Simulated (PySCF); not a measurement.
Gas-phase reaction: 3 I2 + 4 InCl = 2 InI3 + 2 InCl2

Computed with PySCF (xtb for GFN2) and rigid-rotor harmonic-oscillator thermochemistry at 1 bar. † marks an energy on the PBE0/def2-TZVP geometry and frequencies; other levels use their own. MP2 and CCSD(T) freeze the core. Open shells (unrestricted): InCl2 (multiplicity 2); the rest are closed-shell singlets. GFN2 has no spin-polarisation term. B3LYP is the form with VWN-RPA correlation. I, In: scalar-relativistic def2 core potential, no spin-orbit coupling. InCl2: computed as isolated molecules; such fragments, hydroxides, amides, oligomers or adducts are transient or little studied in the gas. MP2 isn't extrapolated to the basis-set limit; its ΔH°(298 K) is -561.6 kJ in def2-SVP and -434.5 kJ in def2-TZVPP. CCSD(T) isn't extrapolated to the basis-set limit; its ΔH°(298 K) is -472.2 kJ in def2-SVP and -408.3 kJ in def2-TZVPP. The harmonic model lacks anharmonicity and excited electronic states, which grow with temperature; levels with a mode under 35 cm⁻¹ are left out. Soft modes under 120 cm⁻¹ make the harmonic entropy rough for InI3, InCl2.

ΔH° and ΔS° at 298 K: B3LYP/def2-TZVP† -283 kJ, -348 J/K; CCSD(T)/def2-TZVPP† -408 kJ, -348 J/K; GFN2-xTB -244 kJ, -332 J/K; HF/def2-TZVP† -481 kJ, -348 J/K; MP2/def2-SVP† -562 kJ, -348 J/K; MP2/def2-TZVPP† -435 kJ, -348 J/K.

### Question
With the heat capacities included, give log10 K (1 bar) at 500, 600, 1200, 1400, 1600 K from B3LYP/def2-TZVP†, CCSD(T)/def2-TZVPP†, GFN2-xTB, HF/def2-TZVP†, MP2/def2-SVP†, MP2/def2-TZVPP†.

### Answer
| T (K) | B3LYP/def2-TZVP† | CCSD(T)/def2-TZVPP† | GFN2-xTB | HF/def2-TZVP† | MP2/def2-SVP† | MP2/def2-TZVPP† |
|---|---|---|---|---|---|---|
| 500 | 11.6 | 24.6 | 8.3 | 32.2 | 40.6 | 27.4 |
| 600 | 6.7 | 17.6 | 4.1 | 23.9 | 30.9 | 19.9 |
| 1200 | -5.2 | 0.3 | -6.0 | 3.4 | 6.9 | 1.4 |
| 1400 | -6.8 | -2.1 | -7.4 | 0.6 | 3.6 | -1.2 |
| 1600 | -8.0 | -3.9 | -8.4 | -1.6 | 1.1 | -3.1 |
